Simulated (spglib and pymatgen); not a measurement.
# Pr$_{2}$SiTeO$_{4}$ in Pbcm

Space group Pbcm (No. 57); a = 6.365 Å, b = 7.255 Å, c = 11.279 Å, α = β = γ = 90.00°

| atom | site | symmetry | x | y | z |
|---|---|---|---|---|---|
| Pr | 4c | 2.. | 0.6123 | 0.2500 | 0.0000 |
| Pr | 4d | ..m | 0.1123 | 0.4603 | 0.2500 |
| Si | 4c | 2.. | 0.1136 | 0.2500 | 0.0000 |
| Te | 4d | ..m | 0.4023 | 0.0745 | 0.2500 |
| O | 8e | 1 | 0.2670 | 0.4214 | 0.0356 |
| O | 8e | 1 | 0.0463 | 0.7292 | 0.1141 |

### Question
Decompose the zone-centre vibrations into irreducible representations and say which are IR or Raman active.

### Answer
Point group mmm, 32 atoms in the primitive cell, 96 modes. Γ = 12Ag + 14B1g + 12B2g + 10B3g + 10Au + 12B1u + 14B2u + 12B3u. Acoustic: B1u + B2u + B3u. IR active: 11B1u + 13B2u + 11B3u. Raman active: 12Ag + 14B1g + 12B2g + 10B3g. Silent: 10Au. (Labels as in phonopy's character tables, standard setting.)

Structure: Materials Project mp-17750, relaxed with DFT. Analysis: spglib and pymatgen, 0.01 Å.
